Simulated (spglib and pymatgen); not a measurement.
```cif
data_SiSnV6
_chemical_formula_sum 'V6 Si1 Sn1'
_space_group_name_H-M_alt 'Pm-3'
_space_group_IT_number 200
_space_group_name_Hall '-P 2 2 3'
_cell_length_a 4.84272
_cell_length_b 4.84272
_cell_length_c 4.84272
_cell_angle_alpha 90.000
_cell_angle_beta 90.000
_cell_angle_gamma 90.000
loop_
_atom_site_label
_atom_site_type_symbol
_atom_site_symmetry_multiplicity
_atom_site_Wyckoff_symbol
_atom_site_fract_x
_atom_site_fract_y
_atom_site_fract_z
_atom_site_occupancy
V1 V 6 f 0.00000 0.50000 0.26538 1
Si1 Si 1 b 0.50000 0.50000 0.50000 1
Sn1 Sn 1 a 0.00000 0.00000 0.00000 1
```

Question: Which lines does a powder of this crystal give with Cu Kα radiation (λ = 1.54184 Å)?

Answer: Simulated powder pattern, Cu Kα, λ = 1.54184 Å (kinematic, ideal powder, no thermal factors, no anomalous dispersion; the 30 strongest lines at most, above 1 %, up to 2θ = 90°):

```
2θ (°)  I/Imax (%)          hkl
------  ----------  -----------
18.32           28        (100)
26.02          8.3        (110)
32.01           22        (111)
37.13           48        (200)
41.70          100  (201)+(210)
45.90           99        (211)
53.52          1.6        (220)
57.05          8.7  (221)+(300)
60.45          2.9  (310)+(301)
63.74          4.1        (311)
66.93          2.8        (222)
70.06           22  (320)+(302)
73.12           47  (312)+(321)
79.10           14        (400)
82.05          6.0  (322)+(401)
84.97          1.6  (411)+(330)
```

Coordinates from mp-1216430 of the Materials Project (computed, not measured). Analysis: spglib and pymatgen, 0.01 Å.
